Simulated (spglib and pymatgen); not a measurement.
```cif
data_Li4O24Sc4Si8
_chemical_formula_sum 'Li4 Sc4 Si8 O24'
_space_group_name_H-M_alt 'C2/c'
_space_group_IT_number 15
_space_group_name_Hall '-C 2yc'
_cell_length_a 9.94890
_cell_length_b 9.06644
_cell_length_c 5.41370
_cell_angle_alpha 90.000
_cell_angle_beta 110.682
_cell_angle_gamma 90.000
loop_
_space_group_symop_operation_xyz
  'x, y, z'
  '-x, -y, -z'
  '-x, y, -z+1/2'
  'x, -y, z+1/2'
  'x+1/2, y+1/2, z'
  '-x+1/2, -y+1/2, -z'
  '-x+1/2, y+1/2, -z+1/2'
  'x+1/2, -y+1/2, z+1/2'
loop_
_atom_site_label
_atom_site_type_symbol
_atom_site_symmetry_multiplicity
_atom_site_Wyckoff_symbol
_atom_site_fract_x
_atom_site_fract_y
_atom_site_fract_z
_atom_site_occupancy
Li1 Li 4 e 0.00000 0.24757 0.75000 1
Sc1 Sc 4 e 0.00000 0.10780 0.25000 1
Si1 Si 8 f 0.20190 0.41342 0.22154 1
O1 O 8 f 0.35294 0.00392 0.56002 1
O2 O 8 f 0.12045 0.08487 0.65806 1
O3 O 8 f 0.12764 0.25230 0.15515 1
```

Problem. How many optical modes are there at Γ, of which symmetry, and which show in IR and Raman spectra?

Solution. Point group 2/m, 20 atoms in the primitive cell, 60 modes. Γ = 14Ag + 16Bg + 14Au + 16Bu. Acoustic: Au + 2Bu. IR active: 13Au + 14Bu. Raman active: 14Ag + 16Bg. Silent: none. (Labels as in phonopy's character tables, standard setting.)

Structure: Materials Project mp-6553, relaxed with DFT. (spglib and pymatgen; tolerance 0.01 Å.)
